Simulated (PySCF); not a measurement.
Ligand exchange on a metal centre used in film growth or etching (Nb OH-NH2). Isolated molecules, 0 K electronic values unless said otherwise. One relaxed conformer stands for each flexible species; it need not be the lowest.

The numbers are results of TPSSh-D3(BJ)/def2-TZVP // PBE-D3(BJ)/def2-SVP (PySCF), not measurements. All candidates: neutral, multiplicity 1. 

The HOMO comes out as -6.06 eV and the LUMO is -1.80 eV. The HOMO–LUMO gap is 4.25 eV.

Task: Which member has these values?
A. [Nb(NH2)5]
B. [Nb(OH)4(NH2)]
C. [Nb(OH)3(NH2)2]
D. [Nb(OH)5]

Result: C, [Nb(OH)3(NH2)2]. The others give [Nb(NH2)5]: -5.70 eV, -1.34 eV, 4.36 eV; [Nb(OH)5]: -7.68 eV, -2.14 eV, 5.53 eV; [Nb(OH)4(NH2)]: -6.60 eV, -1.98 eV, 4.62 eV
